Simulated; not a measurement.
composition Si15Sb, cell Si60Sb4, held well above this temperature first [in the run: it was liquid; mean temperature 2090 K (target 2090 K); density 2.66 g/cm³, volume +6 % from the start cell's; one k-point, which a denser mesh shifts by 0.0 GPa in pressure and 0.09 eV/Å in forces]. The solute's share, one atom in sixteen, is far above doping levels in devices. Bonds are counted up to Sb-Sb 3.78 Å, Sb-Si 3.74 Å, Si-Si 3.22 Å.

Task: What distribution of Sb-Si-Si angles does PBE give?

Result: mean 100°, standard deviation 32°.
```csv
angle (°),p (1/°)
1.5,0.0000
4.5,0.0000
7.5,0.0000
10.5,0.0000
13.5,0.0000
16.5,0.0000
19.5,0.0000
22.5,0.0000
25.5,0.0000
28.5,0.0000
31.5,0.0000
34.5,0.0000
37.5,0.0001
40.5,0.0004
43.5,0.0016
46.5,0.0038
49.5,0.0063
52.5,0.0071
55.5,0.0090
58.5,0.0091
61.5,0.0092
64.5,0.0094
67.5,0.0106
70.5,0.0096
73.5,0.0099
76.5,0.0094
79.5,0.0105
82.5,0.0112
85.5,0.0107
88.5,0.0111
91.5,0.0112
94.5,0.0112
97.5,0.0106
100.5,0.0103
103.5,0.0098
106.5,0.0096
109.5,0.0091
112.5,0.0101
115.5,0.0087
118.5,0.0088
121.5,0.0090
124.5,0.0082
127.5,0.0080
130.5,0.0069
133.5,0.0071
136.5,0.0066
139.5,0.0065
142.5,0.0062
145.5,0.0053
148.5,0.0056
151.5,0.0048
154.5,0.0045
157.5,0.0036
160.5,0.0030
163.5,0.0029
166.5,0.0024
169.5,0.0020
172.5,0.0016
175.5,0.0006
178.5,0.0003
```
